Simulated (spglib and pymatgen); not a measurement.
LiPrO2 in P2₁/c

```cif
data_Li4O8Pr4
_chemical_formula_sum 'Li4 Pr4 O8'
_space_group_name_H-M_alt 'P21/c'
_space_group_IT_number 14
_space_group_name_Hall '-P 2ybc'
_cell_length_a 5.80412
_cell_length_b 6.13305
_cell_length_c 5.81417
_cell_angle_alpha 90.000
_cell_angle_beta 102.319
_cell_angle_gamma 90.000
loop_
_space_group_symop_operation_xyz
  'x, y, z'
  '-x, -y, -z'
  '-x, y+1/2, -z+1/2'
  'x, -y+1/2, z+1/2'
loop_
_atom_site_label
_atom_site_type_symbol
_atom_site_symmetry_multiplicity
_atom_site_Wyckoff_symbol
_atom_site_fract_x
_atom_site_fract_y
_atom_site_fract_z
_atom_site_occupancy
Li1 Li 4 e 0.33562 0.35817 0.30971 1
Pr1 Pr 4 e 0.79869 0.43007 0.19855 1
O1 O 4 e 0.09175 0.23895 0.01651 1
O2 O 4 e 0.57319 0.13098 0.29638 1
```

Q: Do the factor-group analysis of the Γ-point phonons.

A: Point group 2/m, 16 atoms in the primitive cell, 48 modes. Γ = 12Ag + 12Bg + 12Au + 12Bu. Acoustic: Au + 2Bu. IR active: 11Au + 10Bu. Raman active: 12Ag + 12Bg. Silent: none. (Labels as in phonopy's character tables, standard setting.)

Coordinates from mp-10620 of the Materials Project (computed, not measured). By spglib and pymatgen, symprec 0.01 Å.
